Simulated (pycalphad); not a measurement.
All values are pycalphad results on the COST 507 light-alloy database (1999) (1 atm), not direct measurements. The database dates from 1999; later assessments differ in places, in temperatures and in the compounds included. Phase fractions are per mole of atoms.

Question: Give the equilibrium state of Ta-26.55Al (at.%) at 1300 K.

Answer: 
```
T = 1300.00 K, P = 101325 Pa, N = 1 mol of atoms
G = -91615 J/mol, H = 6262 J/mol, S = 75.29 J/(mol K)  (SER reference)
chemical potentials (J/mol): Ta -78210, Al -128699
phase             fraction      x(Ta)      x(Al)
SIGMA               0.9901     0.7321     0.2679
BCC_A2              0.0099     0.9721     0.0279
```

Question: Give the equilibrium state of Ta-26.55Al (at.%) at 2400 K.

Answer: 
```
T = 2400.00 K, P = 101325 Pa, N = 1 mol of atoms
G = -187026 J/mol, H = 62322 J/mol, S = 103.90 J/(mol K)  (SER reference)
chemical potentials (J/mol): Ta -179458, Al -207963
phase             fraction      x(Ta)      x(Al)
LIQUID              0.7326     0.6699     0.3301
BCC_A2              0.2674     0.9115     0.0885
```

Database names, with the compositions (at.%) that they take in these runs: SIGMA: Ta 72 Al 27. BCC_A2 is bcc.
